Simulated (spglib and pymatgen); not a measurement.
## HoCoSi2 in Cmcm

Space group Cmcm (No. 63); a = 3.989 Å, b = 16.178 Å, c = 3.935 Å, α = β = γ = 90.00°

```
atom  site  symmetry       x       y       z
----  ----  --------  ------  ------  ------
Ho      4c       m2m  0.0000  0.1084  0.7500
Co      4c       m2m  0.0000  0.6786  0.2500
Si      4c       m2m  0.0000  0.2502  0.2500
Si      4c       m2m  0.0000  0.5429  0.2500
```

Q: List all atoms of the conventional cell.

A: 16 atoms, in fractional coordinates:

```
atom       x       y       z
----  ------  ------  ------
Ho    0.0000  0.1084  0.7500
Ho    0.0000  0.8916  0.2500
Ho    0.5000  0.3916  0.2500
Ho    0.5000  0.6084  0.7500
Co    0.0000  0.3214  0.7500
Co    0.0000  0.6786  0.2500
Co    0.5000  0.1786  0.2500
Co    0.5000  0.8214  0.7500
Si    0.0000  0.2502  0.2500
Si    0.0000  0.7498  0.7500
Si    0.5000  0.2498  0.7500
Si    0.5000  0.7502  0.2500
Si    0.0000  0.4571  0.7500
Si    0.0000  0.5429  0.2500
Si    0.5000  0.0429  0.2500
Si    0.5000  0.9571  0.7500
```

The structure is the DFT-relaxed one (GGA, GGA+U or r2SCAN) of Materials Project entry mp-8743. Worked out with spglib and pymatgen to 0.01 Å.
